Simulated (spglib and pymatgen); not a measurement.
**TlFeBr4 in Pnna**

Space group Pnna (No. 52); a = 7.740 Å, b = 10.398 Å, c = 10.296 Å, α = β = γ = 90.00°

```tsv
atom	site	symmetry	x	y	z
Tl	4d	2..	0.6653	0.2500	0.2500
Fe	4c	..2	0.2500	0.0000	0.1815
Br	8e	1	0.0077	0.0421	0.3128
Br	8e	1	0.3245	0.1788	0.0544
```

Expand the sites to the full conventional cell.

24 atoms, in fractional coordinates:

```json
[
 {"atom": "Tl", "x": "0.1653", "y": "0.2500", "z": "0.7500"},
 {"atom": "Tl", "x": "0.3347", "y": "0.7500", "z": "0.7500"},
 {"atom": "Tl", "x": "0.6653", "y": "0.2500", "z": "0.2500"},
 {"atom": "Tl", "x": "0.8347", "y": "0.7500", "z": "0.2500"},
 {"atom": "Fe", "x": "0.2500", "y": "0.0000", "z": "0.1815"},
 {"atom": "Fe", "x": "0.2500", "y": "0.5000", "z": "0.3185"},
 {"atom": "Fe", "x": "0.7500", "y": "0.0000", "z": "0.8185"},
 {"atom": "Fe", "x": "0.7500", "y": "0.5000", "z": "0.6815"},
 {"atom": "Br", "x": "0.0077", "y": "0.0421", "z": "0.3128"},
 {"atom": "Br", "x": "0.0077", "y": "0.4579", "z": "0.1872"},
 {"atom": "Br", "x": "0.4923", "y": "0.5421", "z": "0.1872"},
 {"atom": "Br", "x": "0.4923", "y": "0.9579", "z": "0.3128"},
 {"atom": "Br", "x": "0.5077", "y": "0.0421", "z": "0.6872"},
 {"atom": "Br", "x": "0.5077", "y": "0.4579", "z": "0.8128"},
 {"atom": "Br", "x": "0.9923", "y": "0.5421", "z": "0.8128"},
 {"atom": "Br", "x": "0.9923", "y": "0.9579", "z": "0.6872"},
 {"atom": "Br", "x": "0.1755", "y": "0.6788", "z": "0.4456"},
 {"atom": "Br", "x": "0.1755", "y": "0.8212", "z": "0.0544"},
 {"atom": "Br", "x": "0.3245", "y": "0.1788", "z": "0.0544"},
 {"atom": "Br", "x": "0.3245", "y": "0.3212", "z": "0.4456"},
 {"atom": "Br", "x": "0.6755", "y": "0.6788", "z": "0.5544"},
 {"atom": "Br", "x": "0.6755", "y": "0.8212", "z": "0.9456"},
 {"atom": "Br", "x": "0.8245", "y": "0.1788", "z": "0.9456"},
 {"atom": "Br", "x": "0.8245", "y": "0.3212", "z": "0.5544"}
]
```

Structure: Materials Project mp-29423, relaxed with DFT. Worked out with spglib and pymatgen to 0.01 Å.
